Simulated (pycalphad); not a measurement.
Computed with pycalphad from the COST 507 light-alloy database (1999), at 1 atm. The database dates from 1999; later assessments differ in places, in temperatures and in the compounds included. Amounts are mole fractions of atoms.

Q: Give the equilibrium state of Ta-0.95Al (at.%) at 750 K.

A: 
```
T = 750.00 K, P = 101325 Pa, N = 1 mol of atoms
G = -37940 J/mol, H = 11189 J/mol, S = 65.50 J/(mol K)  (SER reference)
chemical potentials (J/mol): Ta -37334, Al -101081
phase             fraction      x(Ta)      x(Al)
BCC_A2              0.9818     0.9953     0.0047
SIGMA               0.0182     0.7333     0.2667
```

Database names, with the compositions (at.%) that they take in these runs: SIGMA: Ta 73 Al 27. BCC_A2 is bcc.
